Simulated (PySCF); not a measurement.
Gas-phase reaction: Si2H6 + 4 O ⇌ H3SiOH + SiO(OH)2

Method: PySCF energies plus ideal-gas RRHO corrections (1 bar). † marks an energy on the PBE0/def2-TZVP geometry and frequencies; other levels use their own. MP2 and CCSD(T) freeze the core. 6-31G* has spherical d functions here. Open shells (unrestricted): O (multiplicity 3, electronic degeneracy 9); the rest are closed-shell singlets. Spin-orbit splitting is ignored; it lowers the true energy and changes the entropy of O. B3LYP is the form with VWN-RPA correlation. H3SiOH, SiO(OH)2: computed as isolated molecules; such fragments, hydroxides, amides, oligomers or adducts are transient or little studied in the gas. MP2 isn't extrapolated to the basis-set limit; its ΔH°(298 K) is -2023.9 kJ in def2-SVP and -2243.0 kJ in def2-TZVPP. CCSD(T) isn't extrapolated to the basis-set limit; its ΔH°(298 K) is -1864.3 kJ in def2-SVP and -2065.4 kJ in def2-TZVPP. The harmonic model lacks anharmonicity and excited electronic states, which grow with temperature; levels with a mode under 35 cm⁻¹ are left out. Internal rotation in Si2H6, H3SiOH, SiO(OH)2 is treated as a harmonic vibration of one conformer, which makes the entropy rough.

ΔH° and ΔS° at 298 K: B3LYP/6-31G* -1962 kJ, -371 J/K; B3LYP/def2-TZVP† -2089 kJ, -372 J/K; CCSD(T)/def2-SVP† -1864 kJ, -372 J/K; HF/def2-TZVP† -1262 kJ, -372 J/K; M06-2X/def2-TZVP† -2164 kJ, -372 J/K; MP2/def2-SVP† -2024 kJ, -372 J/K.

**Question.** With the heat capacities included, give log10 K (1 bar) at 500, 600, 800, 1000, 1200 K from B3LYP/6-31G*, B3LYP/def2-TZVP†, CCSD(T)/def2-SVP†, HF/def2-TZVP†, M06-2X/def2-TZVP†, MP2/def2-SVP†.

**Answer.** 
| T (K) | B3LYP/6-31G* | B3LYP/def2-TZVP† | CCSD(T)/def2-SVP† | HF/def2-TZVP† | M06-2X/def2-TZVP† | MP2/def2-SVP† |
|---|---|---|---|---|---|---|
| 500 | 185.4 | 198.6 | 175.2 | 112.2 | 206.5 | 191.9 |
| 600 | 151.2 | 162.2 | 142.6 | 90.2 | 168.7 | 156.5 |
| 800 | 108.3 | 116.5 | 101.9 | 62.5 | 121.4 | 112.3 |
| 1000 | 82.5 | 89.1 | 77.4 | 45.9 | 93.0 | 85.7 |
| 1200 | 65.3 | 70.8 | 61.0 | 34.8 | 74.1 | 68.0 |
